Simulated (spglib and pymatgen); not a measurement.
Space group Pnma (No. 62); a = 5.706 Å, b = 7.747 Å, c = 5.412 Å, α = β = γ = 90.00°

```
atom  site  symmetry       x       y       z
----  ----  --------  ------  ------  ------
Gd      4c       .m.  0.0691  0.2500  0.9816
Ti      4b        -1  0.0000  0.0000  0.5000
O       4c       .m.  0.4677  0.2500  0.1053
O       8d         1  0.2000  0.5526  0.1947
```

Decompose the zone-centre vibrations into irreducible representations and say which are IR or Raman active.

Point group mmm, 20 atoms in the primitive cell, 60 modes. Γ = 7Ag + 5B1g + 7B2g + 5B3g + 8Au + 10B1u + 8B2u + 10B3u. Acoustic: B1u + B2u + B3u. IR active: 9B1u + 7B2u + 9B3u. Raman active: 7Ag + 5B1g + 7B2g + 5B3g. Silent: 8Au. (Labels as in phonopy's character tables, standard setting.)

The structure is the DFT-relaxed one (GGA, GGA+U or r2SCAN) of Materials Project entry mp-510278. (spglib and pymatgen; tolerance 0.01 Å.)
